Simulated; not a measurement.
Species: CH3BrSi, SMILES `C=[SiH]Br` (charge 0, multiplicity 1).

**Question.** Give a relaxed geometry from PBE0-D3(BJ)/def2-TZVP.

**Answer.** the end point of this relaxation (outside a Z-matrix the atoms follow the SMILES, hydrogens last).
Cartesian coordinates (Å) in one orientation:
```xyz
6

C     -0.987    -0.180    -0.061
Si     0.634     0.276     0.080
Br     2.314    -1.093    -0.245
H     -1.765     0.554     0.115
H     -1.308    -1.181    -0.321
H      1.113     1.624     0.431
```
